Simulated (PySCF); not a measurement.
Gas-phase reaction: i-Si₄H₁₀ + SiCl₄ ⇌ 2 SiH₂Cl₂ + 3 SiH₂

Computed with PySCF and rigid-rotor harmonic-oscillator thermochemistry at 1 bar. † marks an energy on the PBE0/def2-TZVP geometry and frequencies; other levels use their own. CCSD(T) freezes the core. 6-31G* has spherical d functions here. All species are closed-shell singlets. B3LYP is the form with VWN-RPA correlation. CCSD(T) isn't extrapolated to the basis-set limit. The harmonic model lacks anharmonicity and excited electronic states, which grow with temperature; levels with a mode under 35 cm⁻¹ are left out. Internal rotation in i-Si₄H₁₀ is treated as a harmonic vibration of one conformer, which makes the entropy rough.

ΔH° and ΔS° at 298 K: B3LYP/6-31G* 644 kJ, 455 J/K; BLYP/def2-TZVP† 604 kJ, 455 J/K; CCSD(T)/def2-SVP† 658 kJ, 455 J/K; HF/6-31G* 582 kJ, 461 J/K.

Q: With the heat capacities included, give log10 K (1 bar) at 500, 600, 800, 1000, 1200 K from B3LYP/6-31G*, BLYP/def2-TZVP†, CCSD(T)/def2-SVP†, HF/6-31G*.

A: 
```
T (K)  B3LYP/6-31G*  BLYP/def2-TZVP†  CCSD(T)/def2-SVP†  HF/6-31G*
-----  ------------  ---------------  -----------------  ---------
500           -43.6            -39.5              -45.0      -36.8
600           -32.5            -29.1              -33.7      -26.8
800           -18.8            -16.2              -19.7      -14.4
1000          -10.7             -8.6              -11.4       -7.1
1200           -5.3             -3.6               -5.9       -2.3
```
